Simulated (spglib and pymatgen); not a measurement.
**EuAgGe structure problem**

```cif
data_Ag4Eu4Ge4
_chemical_formula_sum 'Eu4 Ag4 Ge4'
_space_group_name_H-M_alt 'C2/m'
_space_group_IT_number 12
_space_group_name_Hall '-C 2y'
_cell_length_a 10.83795
_cell_length_b 4.68299
_cell_length_c 7.64101
_cell_angle_alpha 90.000
_cell_angle_beta 133.471
_cell_angle_gamma 90.000
loop_
_atom_site_label
_atom_site_type_symbol
_atom_site_symmetry_multiplicity
_atom_site_Wyckoff_symbol
_atom_site_fract_x
_atom_site_fract_y
_atom_site_fract_z
_atom_site_occupancy
Eu1 Eu 4 i 0.03785 0.50000 0.29221 1
Ag1 Ag 4 i 0.17366 0.00000 0.72718 1
Ge1 Ge 4 i 0.15518 0.00000 0.10727 1
```

### Question
Compute the powder pattern for Cu Kα radiation (λ = 1.54184 Å).

### Answer
Simulated powder pattern, Cu Kα, λ = 1.54184 Å (kinematic, ideal powder, no thermal factors, no anomalous dispersion; the 30 strongest lines at most, above 1 %, up to 2θ = 90°):

```tsv
2θ (°)	d (Å)	I/Imax (%)	hkl
22.09	4.024	11	(110)
31.74	2.819	42	(111)
32.12	2.787	61	(-1 1 2)
32.14	2.785	11	(-3 1 1)
32.29	2.773	40	(002)
32.52	2.754	100	(-3 1 2)
33.08	2.708	28	(-4 0 2)
36.49	2.462	10.0	(-4 0 1)
36.85	2.439	18	(-2 0 3)
37.38	2.406	13	(-4 0 3)
38.45	2.341	58	(020)
39.39	2.288	84	(310)
47.62	1.910	11	(-4 0 4)
51.05	1.789	21	(022)
51.60	1.771	16	(-4 2 2)
52.82	1.733	9.4	(-3 1 4)
52.87	1.732	8.3	(-6 0 2)
54.31	1.689	12	(-2 2 3)
54.70	1.678	8.6	(-4 2 3)
59.74	1.548	8.5	(401)
62.21	1.492	18	(113)
62.79	1.480	9.6	(-4 2 4)
63.65	1.462	12	(-7 1 3)
64.16	1.451	9.2	(-7 1 4)
65.82	1.419	13	(-3 3 2)
67.24	1.392	7.8	(-6 2 2)
68.35	1.372	10	(-3 1 5)
69.49	1.353	8.1	(-7 1 5)
70.17	1.341	15	(330)
73.31	1.291	9.1	(421)
```

Structure: Materials Project mp-1225254, relaxed with DFT. Analysis: spglib and pymatgen, 0.01 Å.
